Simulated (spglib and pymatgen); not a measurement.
A powder of Sc6Ni16Ge7 is cubic.

Simulated powder pattern, Cu Kα1, λ = 1.54056 Å (kinematic, ideal powder, no thermal factors, no anomalous dispersion; the 18 strongest lines at most, above 1 %, up to 2θ = 90°):

```
2θ (°)  I/Imax (%)
------  ----------
13.17           17
15.22           19
26.53          7.2
37.86           11
40.26           41
44.00          100
46.13           27
46.83          7.0
49.53          9.3
51.48          8.4
52.12           19
63.99          6.4
68.38          7.8
74.22          9.4
78.36          5.9
80.92           17
82.44           13
86.98          8.1
```

Q: Assign Miller indices and find the cell.

A: Centring F, a = 11.631 Å, b = 11.631 Å, c = 11.631 Å, α = 90.00°, β = 90.00°, γ = 90.00°. Lines: 13.17° (111), 15.22° (200), 26.53° (222), 37.86° (422), 40.26° (333)+(511), 44.00° (440), 46.13° (531), 46.83° (600)+(442), 49.53° (620), 51.48° (533), 52.12° (622), 63.99° (800), 68.38° (660)+(822), 74.22° (753)+(911), 78.36° (931), 80.92° (844), 82.44° (933)+(771), 86.98° (666)+(10 2 2). The structure behind the pattern has space group Fm-3m (No. 225); the lines alone need not fix it.

The structure is the DFT-relaxed one (GGA, GGA+U or r2SCAN) of Materials Project entry mp-570547. By spglib and pymatgen, symprec 0.01 Å.
